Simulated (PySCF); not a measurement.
Gas-phase reaction: AlHCl₂ + 2 H → AlH₃ + 2 Cl

Energies from PySCF, thermal terms from the rigid-rotor harmonic-oscillator model, ideal gas at 1 bar. † marks an energy on the PBE0/def2-TZVP geometry and frequencies; other levels use their own. Open shells (unrestricted): H (multiplicity 2), Cl (multiplicity 2, electronic degeneracy 6); the rest are closed-shell singlets. Spin-orbit splitting is ignored; it lowers the true energy and changes the entropy of Cl. AlHCl₂, AlH₃: computed as isolated molecules; such fragments, hydroxides, amides, oligomers or adducts are transient or little studied in the gas. The harmonic model lacks anharmonicity and excited electronic states, which grow with temperature; levels with a mode under 35 cm⁻¹ are left out.

ΔH° and ΔS° at 298 K: M06-2X/def2-TZVP† 318 kJ, 26 J/K; PBE/def2-SVP 323 kJ, 26 J/K; PBE0/def2-SVP† 310 kJ, 26 J/K; r2SCAN/def2-TZVP† 317 kJ, 26 J/K.

Q: With the heat capacities included, give log10 K (1 bar) at 600, 800, 1000, 1200, 2500 K from M06-2X/def2-TZVP†, PBE/def2-SVP, PBE0/def2-SVP†, r2SCAN/def2-TZVP†.

A: 
| T (K) | M06-2X/def2-TZVP† | PBE/def2-SVP | PBE0/def2-SVP† | r2SCAN/def2-TZVP† |
|---|---|---|---|---|
| 600 | -26.5 | -26.9 | -25.8 | -26.4 |
| 800 | -19.7 | -20.0 | -19.2 | -19.7 |
| 1000 | -15.7 | -15.9 | -15.3 | -15.6 |
| 1200 | -13.0 | -13.2 | -12.7 | -13.0 |
| 2500 | -6.1 | -6.2 | -5.9 | -6.1 |
